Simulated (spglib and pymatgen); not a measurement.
**KY(PSe3)2: a form to analyse**

Space group P2₁2₁2₁ (No. 19); a = 6.8490 Å, b = 7.5503 Å, c = 21.8711 Å, α = β = γ = 90.00°

```json
[
 {"atom": "K", "site": "4a", "symmetry": "1", "x": "0.8763", "y": "0.0195", "z": "0.0040"},
 {"atom": "Y", "site": "4a", "symmetry": "1", "x": "0.2174", "y": "0.6805", "z": "0.2513"},
 {"atom": "P", "site": "4a", "symmetry": "1", "x": "0.3237", "y": "0.0519", "z": "0.8898"},
 {"atom": "P", "site": "4a", "symmetry": "1", "x": "0.3078", "y": "0.1714", "z": "0.3345"},
 {"atom": "Se", "site": "4a", "symmetry": "1", "x": "0.3704", "y": "0.0486", "z": "0.2429"},
 {"atom": "Se", "site": "4a", "symmetry": "1", "x": "0.1193", "y": "0.0396", "z": "0.4820"},
 {"atom": "Se", "site": "4a", "symmetry": "1", "x": "0.0881", "y": "0.2366", "z": "0.6288"},
 {"atom": "Se", "site": "4a", "symmetry": "1", "x": "0.0675", "y": "0.3724", "z": "0.3312"},
 {"atom": "Se", "site": "4a", "symmetry": "1", "x": "0.6115", "y": "0.2341", "z": "0.1198"},
 {"atom": "Se", "site": "4a", "symmetry": "1", "x": "0.0746", "y": "0.3676", "z": "0.1704"}
]
```

### Question
Which reflections appear in the electron diffraction pattern down [111]?

### Answer
one of each Friedel pair, out to 0.47 1/Å (kinematic intensities, thin crystal, no double diffraction; above 0.5 % of the strongest):

```json
[
 {"hkl": "0 1 -1", "g (1/Å)": "0.140", "d (Å)": "7.137", "I (%)": "1.4"},
 {"hkl": "1 0 -1", "g (1/Å)": "0.153", "d (Å)": "6.536", "I (%)": "0.8"},
 {"hkl": "1 -1 0", "g (1/Å)": "0.197", "d (Å)": "5.073", "I (%)": "6.7"},
 {"hkl": "1 1 -2", "g (1/Å)": "0.217", "d (Å)": "4.602", "I (%)": "4.2"},
 {"hkl": "0 2 -2", "g (1/Å)": "0.280", "d (Å)": "3.568", "I (%)": "88"},
 {"hkl": "1 -2 1", "g (1/Å)": "0.306", "d (Å)": "3.269", "I (%)": "16"},
 {"hkl": "2 0 -2", "g (1/Å)": "0.306", "d (Å)": "3.268", "I (%)": "13"},
 {"hkl": "2 -1 -1", "g (1/Å)": "0.324", "d (Å)": "3.087", "I (%)": "65"},
 {"hkl": "1 2 -3", "g (1/Å)": "0.332", "d (Å)": "3.011", "I (%)": "100"},
 {"hkl": "2 1 -3", "g (1/Å)": "0.349", "d (Å)": "2.867", "I (%)": "66"},
 {"hkl": "0 3 -3", "g (1/Å)": "0.420", "d (Å)": "2.379", "I (%)": "9.4"},
 {"hkl": "1 -3 2", "g (1/Å)": "0.433", "d (Å)": "2.309", "I (%)": "29"},
 {"hkl": "2 2 -4", "g (1/Å)": "0.435", "d (Å)": "2.301", "I (%)": "28"},
 {"hkl": "3 0 -3", "g (1/Å)": "0.459", "d (Å)": "2.179", "I (%)": "2.2"},
 {"hkl": "1 3 -4", "g (1/Å)": "0.461", "d (Å)": "2.169", "I (%)": "16"},
 {"hkl": "3 -1 -2", "g (1/Å)": "0.467", "d (Å)": "2.143", "I (%)": "0.8"}
]
```

The structure is the DFT-relaxed one (GGA, GGA+U or r2SCAN) of Materials Project entry mp-571057. (spglib and pymatgen; tolerance 0.01 Å.)
